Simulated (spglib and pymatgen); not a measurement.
Film: SrIn3Au, I4mm (No. 107), a = b = 4.6002 Å, c = 12.5025 Å, α = β = γ = 90.00°.

Substrate: GaAs, F-43m (No. 216), a = b = c = 5.7502 Å, α = β = γ = 90.00°; face (111).

Question: How well do low-index faces of SrIn3Au match GaAs (111)? Give a small common cell within about 3 % in length and 1 % in angle.

Answer: Several could match; the one computed here: lattice matching after Zur and McGill, cells up to 250 Å², about 3 % in length and 1 % in angle, strain as put on the film; geometry alone, chemistry at the interface ignored.

```
film face  film meshes  substrate meshes  area (Å²)  side 1 (Å)  side 2 (Å)  angle (°)  strain 1 (%)  strain 2 (%)
---------  -----------  ----------------  ---------  ----------  ----------  ---------  ------------  ------------
(001)             none                 –          –           –           –          –             –             –
(100)                3                12      171.8       12.20       14.09       90.0          -2.4          +2.1
(110)                6                17      243.4        7.04       34.74       84.2          -0.1          -0.1
(101)                7                15      214.8        7.04       30.70       83.4          -0.1          +0.2
```

GaAs: Structure: Materials Project mp-2534, relaxed with DFT.

Coordinates from mp-1218236 of the Materials Project (computed, not measured). Analysis: spglib and pymatgen, 0.01 Å.
